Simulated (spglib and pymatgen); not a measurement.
Simulated powder pattern, Cu Kα, λ = 1.54184 Å (kinematic, ideal powder, no thermal factors, no anomalous dispersion; the 14 strongest lines at most, above 1 %, up to 2θ = 90°):

```
2θ (°)  I/Imax (%)
------  ----------
16.49           16
16.53           14
33.34          100
33.42           98
37.43           14
37.48           11
47.93           51
59.58           24
59.63           48
59.79           24
70.02           12
70.21           12
79.84           16
79.98           16
```

Q: Which structure gives this pattern?
(A) PrMnO3, Pnma (No. 62), a = 5.5753 Å, b = 7.7825 Å, c = 5.4793 Å, α = β = γ = 90.00°
(B) PrMn7O12, C2/m (No. 12), a = 10.7010 Å, b = 7.5526 Å, c = 7.5761 Å, α = γ = 90.00°, β = 134.70°
(C) PrMn7O12, R-3, hexagonal axes (No. 148), a = b = 10.7502 Å, c = 6.5599 Å, α = β = 90.00°, γ = 120.00°

A: C, PrMn7O12, R-3, hexagonal axes (No. 148), a = b = 10.7502 Å, c = 6.5599 Å, α = β = 90.00°, γ = 120.00°

Other candidates: PrMn7O12, DFT-relaxed, Materials Project mp-1188985; PrMnO3, DFT-relaxed, Materials Project mp-22564.

Structure: Materials Project mp-1205396, relaxed with DFT. By spglib and pymatgen, symprec 0.01 Å.
